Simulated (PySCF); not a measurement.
Gas-phase reaction: 2 BF₂OH + 4 BH₂ ⇌ 4 BH₂F + 2 H + B₂O₂

Method: PySCF energies plus ideal-gas RRHO corrections (1 bar). S°(298 K) at PBE0/def2-TZVP differs from the NASA 1993 table for BH₂ (+14 J/mol/K); whether the harmonic model or the table's entry is off was not settled. † marks an energy on the PBE0/def2-TZVP geometry and frequencies; other levels use their own. MP2 freezes the core. 6-31G* has spherical d functions here. Open shells (unrestricted): BH₂ (multiplicity 2), H (multiplicity 2); the rest are closed-shell singlets. B3LYP is the form with VWN-RPA correlation. BF₂OH, BH₂F: computed as isolated molecules; such fragments, hydroxides, amides, oligomers or adducts are transient or little studied in the gas. MP2 isn't extrapolated to the basis-set limit; its ΔH°(298 K) is -432.5 kJ in def2-SVP and -388.8 kJ in def2-TZVPP. The harmonic model lacks anharmonicity and excited electronic states, which grow with temperature; levels with a mode under 35 cm⁻¹ are left out. Internal rotation in BF₂OH is treated as a harmonic vibration of one conformer, which makes the entropy rough.

```csv
level,"ΔE electronic, kJ","ΔH°(298 K), kJ","ΔS°(298 K), J/K","ΔG°(1800 K), kJ"
B3LYP/6-31G*,-397,-401,45,-488
HF/6-31G*,-228,-233,45,-320
M06-2X/def2-TZVP†,-316,-323,46,-413
MP2/def2-SVP†,-426,-432,46,-523
PBE0/def2-QZVP†,-318,-325,46,-415
LDA/def2-TZVP†,-378,-385,46,-475
ωB97M-V/def2-TZVP†,-374,-381,46,-471
```
ΔH° is lowest at MP2/def2-SVP† and highest at HF/6-31G*. No reference value is set beside these.
